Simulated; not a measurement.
## What Sn2Ge (model cell, started as cuprite) distorts into

Which phase does Sn2Ge (model cell, started as cuprite) fall into along its unstable mode, and how much energy does it gain?

Main program and level: unnamed code; DFT LDA, scalar-relativistic, plane waves, PAW.

The structure was built from a prototype and need not be the compound's stable phase.

## (1) Set-up

It takes space group Pn-3m (No. 224, cubic). Conventional cell: a = 5.876 Å, b = 5.876 Å, c = 5.876 Å, α = 90.00°, β = 90.00°, γ = 90.00°. Nearest to Ge lie 4 Sn at 2.54 Å. Nearest to Sn lie 2 Ge at 2.54 Å. Farther neighbours are not listed.

## (2) Response at finite wavevector

The cell comes from relaxations at this level that are not shown. Stability and thermal properties need the whole zone. Linear response on a 2×2×2 q mesh gives force constants as far as a supercell of that size would.

The input, input.yaml:

```yaml
crystal:
  lattice:
    - [5.87551948, 0.0, 0.0]
    - [0.0, 5.87551948, 0.0]
    - [0.0, 0.0, 5.87551948]
  atoms:
    - { symbol: Ge, position: [0.0, 0.0, 0.0] }
    - { symbol: Ge, position: [0.5, 0.5, 0.5] }
    - { symbol: Sn, position: [0.25, 0.25, 0.25] }
    - { symbol: Sn, position: [0.75, 0.75, 0.25] }
    - { symbol: Sn, position: [0.75, 0.25, 0.75] }
    - { symbol: Sn, position: [0.25, 0.75, 0.75] }
kpoints:
  mp_grid: { grid: [6, 6, 6] }
hamiltonian:
  xc: lda
scf:
  occupations: { method: methfessel_paxton, width: 0.2 }
output:
  eigenvalues: true
phonons:
  method: dfpt
  qmesh: [2, 2, 2]
  temperatures: { t_max: 1000, t_step: 50 }
  qpath:
    path:
      - [[0.0, 0.0, 0.0], [0.0, 0.5, 0.0], [0.5, 0.5, 0.0], [0.0, 0.0, 0.0], [0.5, 0.5, 0.5], [0.0, 0.5, 0.0]]
      - [[0.5, 0.5, 0.5], [0.5, 0.5, 0.0]]
    npoints: 10
```

Launch:

```bash
$ dft run input.yaml --threads 8 --pin off --max-ram 14336MiB --backend cpu --events-out ev --progress --plain --runs-dir out
```

Numbers of over 12 decimals in the logs are rounded to 6 here.

The log of the run:

```text
Warning: phonons: the dynamical matrix that this run interpolates holds no multipole term above the dipole-dipole one, and a site of this crystal is no centre of inversion, so its interpolated transverse optical and acoustic branches and sound speeds can stay off near Gamma, and the density of states and the thermodynamics with them. What a run solves at a wave vector of phonons.qpoints, Gamma apart, where the deck admits one, is free of this, and under fd what a larger phonons.supercell samples
Engine: dft, aarch64-unknown-linux-gnu
Pseudopotentials: kind: paw
Pseudopotential: Ge, paw, valence charge 14, recommended cutoff 420 eV (normal), Ge.paw
Pseudopotential: Sn, paw, valence charge 14, recommended cutoff 420 eV (normal), Sn.paw
Functional definition: SPW92
  exchange = slater_x
  correlation = pw_c
Crystal: 6 atoms, lattice volume = 202.833 Å³
Basis set: ecut = 420 eV, 3911 PW (Γ), exchange–correlation on 80×80×80 points (8 copies of the dense FFT grid, shifted against one another)
Bands: 51, of which v1, the nominal top of the filled ones, is band 42 counted from 1 (41 counted from 0)
Symmetry: 48 space group operations
k-points: 20 of 216
Non-local potential: Ge, projectors of the file, l = 0: 2, l = 1: 2, l = 2: 3, l = 3: 1
Non-local potential: Sn, projectors of the file, l = 0: 2, l = 1: 2, l = 2: 2, l = 3: 2
PAW form: soft (Blöchl's): semilocal exchange-correlation on the pseudo side does not see the compensation charge
PAW frozen core: Ge, regenerated for the run's functional, and the local potential with it (the file was generated under x = pbe(κ = 0.804, μ = 0.219515), c = pbe(β = 0.066725))
PAW frozen core: Sn, regenerated for the run's functional, and the local potential with it (the file was generated under x = pbe(κ = 0.804, μ = 0.219515), c = pbe(β = 0.066725))
PAW one-centre angular grid: Ge, 590 points (default); XC on 64 Gauss nodes
PAW one-centre angular grid: Sn, 590 points (default); XC on 64 Gauss nodes
Initial density: superposition of atomic densities (neutral atoms: chi_scale 0, normalization atom), corrected by the library's trained network
Initial wavefunctions: pseudopotential atomic-orbital guess
Functional: x = slater, c = lda
SCF iter   1: F=—  HF=-31944.810495 eV  |F-HF|=—  |Δ(HF+E_count)|=         —  Δρ=5.28e-3  dr2=3.46e-2  ethr=1.77e-3  ⟨swp⟩=7.7  Hψ=4445  notcnv=0
preconditioner: auto → LDOS  [metal: Δε(μ)=0.083 eV  Ē_g=7.012 eV  σ=0.200 eV  W_gap=0.34  n_scr=32 (ndim 8)  ℏωp=12.8 eV  f_vac=0.012  D(μ)=3.43/eV (n_scr^D=18)  β→1.0]
SCF iter   2: F=—  HF=-31944.802613 eV  |F-HF|=—  |Δ(HF+E_count)|=   7.88e-3  S|Δr|=    0.00e0  Δρ=2.44e-3  dr2=9.16e-3  ethr=4.12e-5  ⟨swp⟩=2.0  Hψ=2041  notcnv=0
preconditioner: auto → Kerker (q_TF=auto, 2.355 Å⁻¹)  [metal: Δε(μ)=0.078 eV  Ē_g=7.015 eV  σ=0.200 eV  W_gap=0.32  n_scr=32 (ndim 8)  ℏωp=12.8 eV  f_vac=0.006  D(μ)=3.46/eV (n_scr^D=18)  β→0.5]
SCF iter   3: F=—  HF=-31944.796608 eV  |F-HF|=—  |Δ(HF+E_count)|=   6.00e-3  S|Δr|=    0.00e0  Δρ=6.52e-4  dr2=1.22e-3  ethr=1.09e-5  ⟨swp⟩=2.0  Hψ=1828  notcnv=0
SCF iter   4: F=—  HF=-31944.796375 eV  |F-HF|=—  |Δ(HF+E_count)|=   2.33e-4  S|Δr|=    0.00e0  Δρ=1.58e-4  dr2=6.88e-5  ethr=1.45e-6  ⟨swp⟩=2.0  Hψ=1163  notcnv=0
SCF iter   5: F=—  HF=-31944.796348 eV  |F-HF|=—  |Δ(HF+E_count)|=   2.74e-5  S|Δr|=    0.00e0  Δρ=5.69e-5  dr2=8.67e-6  ethr=8.20e-8  ⟨swp⟩=2.0  Hψ=1839  notcnv=0
SCF iter   6: F=—  HF=-31944.796342 eV  |F-HF|=—  |Δ(HF+E_count)|=   5.05e-6  S|Δr|=    0.00e0  Δρ=1.86e-5  dr2=7.44e-7  ethr=1.03e-8  ⟨swp⟩=2.0  Hψ=1844  notcnv=0
SCF iter   7: F=—  HF=-31944.796341 eV  |F-HF|=—  |Δ(HF+E_count)|=   1.38e-6  S|Δr|=    0.00e0  Δρ=4.85e-6  dr2=9.17e-8  ethr=8.86e-10  ⟨swp⟩=3.0  Hψ=1882  notcnv=0
SCF iter   8: F=—  HF=-31944.796341 eV  |F-HF|=—  |Δ(HF+E_count)|=   1.20e-8  S|Δr|=    0.00e0  Δρ=1.37e-6  dr2=6.05e-9  ethr=1.09e-10  ⟨swp⟩=2.6  Hψ=1782  notcnv=0
SCF iter   9: F=—  HF=-31944.796341 eV  |F-HF|=—  |Δ(HF+E_count)|=   2.87e-9  S|Δr|=    0.00e0  Δρ=3.42e-7  dr2=3.55e-10  ethr=7.20e-12  ⟨swp⟩=2.0  Hψ=1102  notcnv=0
SCF iter  10: F=—  HF=-31944.796341 eV  |F-HF|=—  |Δ(HF+E_count)|=  1.13e-10  S|Δr|=    0.00e0  Δρ=7.30e-8  dr2=1.38e-11  ethr=1.00e-12  ⟨swp⟩=1.0  Hψ=996  notcnv=0
SCF iter  11: F=-31944.796341 eV  HF=-31944.796341 eV  |F-HF|=3.64e-12  |Δ(HF+E_count)|=    0.00e0  S|Δr|=    0.00e0  Δρ=1.77e-8  dr2=7.73e-13  ethr=1.00e-12  ⟨swp⟩=12.4  Hψ=4933  notcnv=0
SCF 1 converged in 11 iterations: F = -31944.796341 eV  dr2 = 7.73e-13
  greatest PAW one-centre occupation: 0.998 electrons in one spin orbital (limit 2), on the Ge atom at site 1 (counted from 0), in its partial waves of l = 2
Initial density: read from a saved state, or passed on in memory by an earlier SCF of this step, an earlier step, the calling program or the single point that the run made first
iter 1 solved again at ethr=1.74e-7 eV; its pass at ethr=3.10e-3 eV (dr2=1.47e-4 eV) is discarded
SCF iter   1: F=—  HF=-31944.796344 eV  |F-HF|=—  |Δ(HF+E_count)|=         —  Δρ=6.05e-7  dr2=7.99e-10  ethr=1.74e-7  ⟨swp⟩=3.9  Hψ=6994  notcnv=0
eigensolver tolerance schedule: the retry pair's looser diagonalisation over-reported the residual by 183352.30 of it (diagonalisation noise at an unbounded share of the residual, at the tolerance the schedule requests for it); recorded, not acted on — ethr = c·dr2/N_el stays at c = 1.0e-1
preconditioner: auto → Kerker (q_TF=auto, 2.355 Å⁻¹)  [metal: Δε(μ)=0.078 eV  Ē_g=7.015 eV  σ=0.200 eV  W_gap=0.32  n_scr=32 (ndim 8)  ℏωp=12.8 eV  f_vac=0.005  D(μ)=3.44/eV (n_scr^D=18)]
SCF iter   2: F=—  HF=-31944.796341 eV  |F-HF|=—  |Δ(HF+E_count)|=   2.89e-6  S|Δr|=    0.00e0  Δρ=4.56e-7  dr2=3.98e-10  ethr=1.00e-12  ⟨swp⟩=4.2  Hψ=2989  notcnv=0
SCF iter   3: F=—  HF=-31944.796341 eV  |F-HF|=—  |Δ(HF+E_count)|=  3.71e-10  S|Δr|=    0.00e0  Δρ=2.38e-7  dr2=1.23e-10  ethr=1.00e-12  ⟨swp⟩=2.0  Hψ=1242  notcnv=0
SCF iter   4: F=—  HF=-31944.796341 eV  |F-HF|=—  |Δ(HF+E_count)|=  1.09e-10  S|Δr|=    0.00e0  Δρ=1.23e-7  dr2=3.59e-11  ethr=1.00e-12  ⟨swp⟩=1.0  Hψ=1020  notcnv=0
SCF iter   5: F=—  HF=-31944.796341 eV  |F-HF|=—  |Δ(HF+E_count)|=  1.09e-11  S|Δr|=    0.00e0  Δρ=9.82e-8  dr2=2.08e-11  ethr=1.00e-12  ⟨swp⟩=1.0  Hψ=1020  notcnv=0
SCF iter   6: F=-31944.796341 eV  HF=-31944.796341 eV  |F-HF|=1.46e-11  |Δ(HF+E_count)|=  1.09e-11  S|Δr|=    0.00e0  Δρ=6.30e-8  dr2=8.50e-12  ethr=1.00e-12  ⟨swp⟩=4.3  Hψ=3257  notcnv=0
SCF 2 converged in 6 iterations: F = -31944.796341 eV  dr2 = 8.50e-12
phonons: the bands overlap, so this run is a metal and interpolates without the dipole-dipole term. If the crystal is really an insulator or semiconductor, its LO-TO splitting is missing
NSCF: frozen V_eff on 20 k-points
NSCF: frozen V_eff on 68 k-points
DFPT response loops at q = (0, 0, 0) (fractional): preconditioner auto → Kerker (q_TF=auto, 2.355 Å⁻¹) (partly filled bands, converged f_vac=0.005); β = 1.00, the filter's whole step (`scf.mixing.beta` (0.50) is not read by the response loops under this deck's `scf.mixing.preconditioner`; to damp them name `kerker` or `kerker_dos`, under which they read `scf.mixing.beta`, and type it under 1.00, their step now; both keys bind the ground state too); Broyden in place of MSR1
NSCF: frozen V_eff on 224 k-points
DFPT response loops at q = (0, 0, -0.5) (fractional): mixed as the last ones told, above
NSCF: frozen V_eff on 224 k-points
DFPT response loops at q = (0, -0.5, -0.5) (fractional): mixed as the last ones told, above
NSCF: frozen V_eff on 136 k-points
DFPT response loops at q = (-0.5, -0.5, -0.5) (fractional): mixed as the last ones told, above
SCF converged after 11 iterations
Stability not checked: this state was not tested for a lower state beside it, because cold or Methfessel-Paxton smearing, or corrected tetrahedra, fill the levels in a way that the test cannot read (fill_not_monotonic; see scf.lower_state_search)
Free energy (F): -31944.796341 eV
Harris-Foulkes:  -31944.796341 eV  (|F-HF|=3.64e-12)
Internal energy: -31944.798334 eV  (E = F + TS)
E sigma→0 (E₀):  -31944.796839 eV
Entropy (-TS):   0.001993 eV (0.332 meV/atom)
Fermi energy:    6.352241 eV
--- Per-component energies (eV) ---
  E_band       = -939.088943
  E_kinetic    = 970.487407
  E_local      = -10338.623102  (includes V_loc(G=0)·N_el)
  E_nonlocal   = 727.397703
  E_hartree    = 5131.422977
  E_xc         = -1663.574410
  E_vxc        = -520.309354  (∫ρ·V_xc dr)
  E_paw        = -19854.162525  (= ΣΔE_a)
  E_vpaw       = -2040.888170  (= ΣTr[D̂ρ^β])
  E_aug_tail   = 0.000705  (compensation charges beyond the density's cutoff)
  E_ewald      = -6923.263336
  E_core_change = 5.516245  (= ΣΔE_core)
  E_smearing   = 0.001993  (= −TS)
  E_closure    = -0.000000  (closes the sum)
  Σ components = -31944.796341   (vs F -31944.796341, Δ=0.00e0)
--- Band table (eV; the first three rows and the last of 20) ---
  k-point 0: bands = [... 38 lower, 3.3862, 4.3290, 4.3290, 7.3759, 7.3759, 7.3759, 7.9379, 7.9379, ... 5 higher]
  k-point 1: bands = [... 38 lower, 4.4491, 4.4651, 4.6021, 6.9427, 6.9445, 6.9445, 7.9451, 8.1760, ... 5 higher]
  k-point 2: bands = [... 38 lower, 4.8051, 5.3192, 5.6480, 6.1354, 6.7092, 6.7092, 7.5279, 7.6582, ... 5 higher]
  k-point 19: bands = [... 38 lower, 4.6530, 6.2191, 6.2191, 6.2191, 8.4217, 8.4217, 8.4878, 8.4878, ... 5 higher]
--- Phonons (Γ-DFPT): 2 representative perturbations + reference (Σ response iterations 6) ---
  ASR residual: 4.185e-5 → 0.000e0 eV/Å²; symmetrization residual: 4.081e-6 eV/Å²
  ASR residual per site (eV/Å²): 2.64e-7 2.64e-7 4.18e-5 4.18e-5 4.18e-5 4.18e-5
  Γ frequencies (cm⁻¹): -85.07 -85.07 -85.07 -79.39 -79.39 -77.62 -77.62 -77.62 0.00 0.00 0.00 161.82 161.82 161.82 178.05 253.08 253.08 253.08
--- Phonons (arbitrary-q DFPT): 4 irreducible q on the 2×2×2 mesh ---
  q = [0.0000, 0.0000, 0.0000] (star 1, of the zone-centre solve; hermiticity 1.13e-6, symmetrization 7.73e-12): -85.07 -85.07 -85.07 -79.39 -79.39 -77.62 -77.62 -77.62 -0.00 0.00 0.00 161.82 161.82 161.82 178.05 253.08 253.08 253.08
  q = [0.0000, 0.0000, -0.5000] (star 3, 4 solved perturbations in 284 linear systems a pass and spin channel, the states on 112 of 216 k-point pairs; hermiticity 1.45e-6, symmetrization 2.10e-9): -89.53 -89.53 -80.21 -80.21 -76.99 -76.99 -62.12 -62.12 -33.25 -33.25 88.72 88.72 153.81 153.81 230.13 230.13 256.16 256.16
  q = [0.0000, -0.5000, -0.5000] (star 3, 4 solved perturbations in 284 linear systems a pass and spin channel, the states on 112 of 216 k-point pairs; hermiticity 2.30e-6, symmetrization 2.17e-9): -88.54 -88.54 -82.36 -82.36 -67.69 -67.69 -62.59 -62.59 -31.65 -31.65 86.11 86.11 150.79 150.79 226.33 226.33 250.82 250.82
  q = [-0.5000, -0.5000, -0.5000] (star 1, 2 solved perturbations in 108 linear systems a pass and spin channel, the states on 68 of 216 k-point pairs; hermiticity 4.27e-7, symmetrization 1.38e-9): -103.32 -103.32 -103.32 -65.31 -65.31 -65.31 -58.53 -58.53 -30.76 -30.76 -30.76 165.14 165.14 165.14 175.45 250.40 250.40 250.40
  sum rule: each row above includes the acoustic sum rule's correction from the zone centre's row sums; it moved no ω² by more than (0.38 cm⁻¹)²
  mesh force constants: q→R imaginary residual 2.77e-17; ASR residual 4.185e-5 → 0.000e0 eV/Å²; symmetrization residual 6.217e-15 eV/Å²
  interpolated dispersion: 62 rows × 18 modes
  density of states and harmonic sums: on the 12×12×12 q-mesh, interpolated from the force constants of a 2×2×2 supercell (no non-analytic term)
  largest difference from the sums on the solved wave vectors: F 7.07e-2 eV, S 9.06e-5 and C_V 2.13e-5 eV/K
  zero-point energy: 0.089249 eV/cell   skipped modes (ω ≤ 0): 846, of them read as no rigid motion or as one in doubt: 843 (1.002e1 modes/cell left out, lowest -103.32 cm⁻¹)   left out of the sums: 5.57e-1 of the cell's modes: C_V's classical limit lies that fraction below 3 k_B per atom; for a crystal, a wire or a layer, F and S can be off by more, and a phonons.interpolated_qmesh denser along its periods is the remedy for the sampling
```

Elapsed: 2.5 min, on 8 threads of Arm Neoverse V2, shared host; peak memory 3.1 GiB.

Numbers from this step:

```
volume per atom                                         : 33.81 Å³
gap on the k-mesh                                       : 0 eV
sum-rule residual before enforcement                    : 4.18e-5 eV/Å²
lowest frequency on the path                            : -103.3 cm⁻¹
point group                                             : m-3m
highest frequency on the path or at a solved wavevector : 256.2 cm⁻¹
highest optical mode at the zone centre (no LO-TO term) : 253.1 cm⁻¹
lowest optical zone-centre mode                         : -85.07 cm⁻¹
lowest mode on the q mesh (acoustic modes at Γ apart)   : -103.3 cm⁻¹
```

Frequencies (cm⁻¹) solved at each irreducible wavevector; negative means imaginary. Frequencies by wavevector, by row:

```tsv
q in reciprocal lattice units	star	mode 1	mode 2	mode 3	mode 4	mode 16	mode 17	mode 18
0 0 0	1	-85.1	-85.1	-85.1	-79.4	253.1	253.1	253.1
0 0 -0.5	3	-89.5	-89.5	-80.2	-80.2	230.1	256.2	256.2
0 -0.5 -0.5	3	-88.5	-88.5	-82.4	-82.4	226.3	250.8	250.8
-0.5 -0.5 -0.5	1	-103.3	-103.3	-103.3	-65.3	250.4	250.4	250.4
```

Interpolated from a 2×2×2 q mesh. Phonon branches along the path, in cm⁻¹:

```tsv
point	branch 1	branch 2	branch 3	branch 4	branch 15	branch 16	branch 17	branch 18
Γ	-85	-85	-85	-79	178	253	253	253
halfway	-88	-84	-81	-81	204	247	255	255
X	-90	-90	-80	-80	230	230	256	256
halfway	-88	-88	-84	-84	228	228	254	254
M	-88	-88	-82	-82	226	226	251	251
halfway	-86	-86	-85	-85	210	244	253	255
Γ	-85	-85	-85	-79	178	253	253	253
halfway	-93	-93	-78	-77	209	243	253	253
R	-103	-103	-103	-65	176	250	250	250
halfway	-97	-94	-83	-78	211	240	252	252
X	-90	-90	-80	-80	230	230	256	256
jump to R	-103	-103	-103	-65	176	250	250	250
halfway	-98	-98	-92	-72	202	244	251	251
M	-88	-88	-82	-82	226	226	251	251
```

Symmetry leaves 4 wavevectors to solve. The lowest mode among them, the acoustic zeros apart, lies at q = (-0.5, -0.5, -0.5) and is imaginary, 103.3i cm⁻¹, so the energy falls along it.

## (3) The mode frozen in, largest atomic shift 0 Å

The mode followed lies at q = (0, 0, -0.5) with frequency 89.5i cm⁻¹ and is 2-fold degenerate, one of the unstable modes though not the softest. At small amplitude the distorted cell has space group no. 112 by a symmetry search on the positions. The undistorted cell that holds it gives the zero of energy on the same k mesh.

System of this step: Sn2Ge (model cell, started as cuprite). The structure is cubic, space group Pn-3m (No. 224). The conventional cell has a = 5.876 Å, b = 5.876 Å, c = 5.876 Å, α = 90.00°, β = 90.00°, γ = 90.00°. Nearest to Ge lie 4 Sn at 2.54 Å. Sn has 2 Ge at 2.54 Å nearest. Farther neighbours are not listed.

The input, input.yaml:

```yaml
crystal:
  lattice:
    - [5.87551948, 0.0, 0.0]
    - [0.0, 5.87551948, 0.0]
    - [0.0, 0.0, 11.75103896]
  atoms:
    - { symbol: Ge, position: [0.0, 0.0, 0.5] }
    - { symbol: Ge, position: [0.0, 0.0, 0.0] }
    - { symbol: Ge, position: [0.5, 0.5, 0.25] }
    - { symbol: Ge, position: [0.5, 0.5, 0.75] }
    - { symbol: Sn, position: [0.25, 0.25, 0.125] }
    - { symbol: Sn, position: [0.25, 0.25, 0.625] }
    - { symbol: Sn, position: [0.75, 0.75, 0.125] }
    - { symbol: Sn, position: [0.75, 0.75, 0.625] }
    - { symbol: Sn, position: [0.75, 0.25, 0.375] }
    - { symbol: Sn, position: [0.75, 0.25, 0.875] }
    - { symbol: Sn, position: [0.25, 0.75, 0.375] }
    - { symbol: Sn, position: [0.25, 0.75, 0.875] }
kpoints:
  mp_grid: { grid: [6, 6, 4] }
hamiltonian:
  xc: lda
scf:
  occupations: { method: methfessel_paxton, width: 0.2 }
output:
  forces: true
  stress: true
  eigenvalues: true
```

The log of the run:

```text
[...]
Crystal: 12 atoms, lattice volume = 405.666 Å³
Basis set: ecut = 420 eV, 7891 PW (Γ)
Bands: 101, of which v1, the nominal top of the filled ones, is band 84 counted from 1 (83 counted from 0)
Symmetry: 32 space group operations
[...]
k-points: 30 of 144
[...]
k-point 0: bands = [... 80 lower, 5.3854, 6.1773, 6.1773, 6.7452, 6.7452, 7.0289, 7.0289, 7.3128, ... 13 higher]
  k-point 1: bands = [... 80 lower, 5.5381, 5.9135, 5.9387, 6.7089, 6.7089, 7.0618, 7.0618, 7.1187, ... 13 higher]
  k-point 2: bands = [... 80 lower, 5.0682, 5.0682, 6.5524, 6.5524, 6.7780, 6.7780, 6.7780, 6.7780, ... 13 higher]
  k-point 29: bands = [... 80 lower, 5.7109, 5.7109, 6.5665, 6.5665, 7.3755, 7.3755, 8.0285, 8.0285, ... 13 higher]
[key lines of the parts left out:]
SCF converged after 8 iterations
Free energy (F): -63889.582600 eV
Fermi energy:    6.371088 eV
P = ⅓ Tr σ = 0.0713 GPa (0.713 kbar)
```

Wall time 9.5 s (8 threads); peak memory 2.3 GiB; 73 s of CPU time.

Numbers from this step:

```yaml
pressure: 0.07131 GPa
energy_from_the_undistorted_cell: 0 meV/atom
```

The run ends at a pressure of 0.07 GPa.

## (4) The mode frozen in, largest atomic shift 0.6 Å

The atoms are moved along the unstable eigenvector, the largest shift by 0.6 Å, with the cell fixed.

The input, input.yaml:

```yaml
crystal:
  lattice:
    - [5.87551948, 0.0, 0.0]
    - [0.0, 5.87551948, 0.0]
    - [0.0, 0.0, 11.75103896]
  atoms:
    - { symbol: Ge, position: [0.0, 0.0, 0.5] }
    - { symbol: Ge, position: [0.0, 0.0, 0.0] }
    - { symbol: Ge, position: [0.5, 0.5, 0.25] }
    - { symbol: Ge, position: [0.5, 0.5, 0.75] }
    - { symbol: Sn, position: [0.3222087758, 0.1777912242, 0.125] }
    - { symbol: Sn, position: [0.1777912242, 0.3222087758, 0.625] }
    - { symbol: Sn, position: [0.6777912242, 0.8222087758, 0.125] }
    - { symbol: Sn, position: [0.8222087758, 0.6777912242, 0.625] }
    - { symbol: Sn, position: [0.6777912242, 0.1777912242, 0.375] }
    - { symbol: Sn, position: [0.8222087758, 0.3222087758, 0.875] }
    - { symbol: Sn, position: [0.3222087758, 0.8222087758, 0.375] }
    - { symbol: Sn, position: [0.1777912242, 0.6777912242, 0.875] }
kpoints:
  mp_grid: { grid: [6, 6, 4] }
hamiltonian:
  xc: lda
scf:
  occupations: { method: methfessel_paxton, width: 0.2 }
output:
  forces: true
  stress: true
  eigenvalues: true
```

The log of the run:

```text
[...]
Crystal: 12 atoms, lattice volume = 405.666 Å³
Basis set: ecut = 420 eV, 7891 PW (Γ)
Bands: 101, of which v1, the nominal top of the filled ones, is band 84 counted from 1 (83 counted from 0)
Symmetry: 8 space group operations
[...]
k-points: 30 of 144 (time reversal used)
[...]
k-point 0: bands = [... 80 lower, 5.0722, 5.7859, 6.1350, 6.1829, 6.1829, 6.6521, 7.0944, 7.0944, ... 13 higher]
  k-point 1: bands = [... 80 lower, 4.8233, 5.4930, 6.1098, 6.1098, 6.3673, 7.0888, 7.3408, 7.3408, ... 13 higher]
  k-point 2: bands = [... 80 lower, 5.0062, 5.0062, 6.0550, 6.0550, 6.8594, 6.8594, 7.7056, 7.7056, ... 13 higher]
  k-point 29: bands = [... 80 lower, 5.4451, 5.4451, 6.6417, 6.6417, 7.0675, 7.0675, 7.5121, 7.5121, ... 13 higher]
[key lines of the parts left out:]
SCF converged after 7 iterations
Free energy (F): -63893.171970 eV
Fermi energy:    6.400490 eV
P = ⅓ Tr σ = -1.1803 GPa (-11.803 kbar)
```

It took 15 s on 8 threads; peak memory 2.1 GiB.

Numbers from this step:

| Item | Value |
| --- | --- |
| pressure | -1.180 GPa |
| energy from the undistorted cell | -299.1 meV/atom |

The energy, extrapolated to zero smearing, is -299.07 meV/atom against the undistorted cell.

The run ends at a pressure of -1.18 GPa, with forces up to 0.74 eV/Å.

(Part 1 of 2 ends here.)

[Logs are printed without paths, hosts, clocks, repeated set-up lines and the standing remarks that a program may print on its own settings, such as how far it seeks lower states.]

[Hosts, paths, dates, database ids (printed as entryN), source tags and the programs' standing remarks are cut or masked in the printed files.]
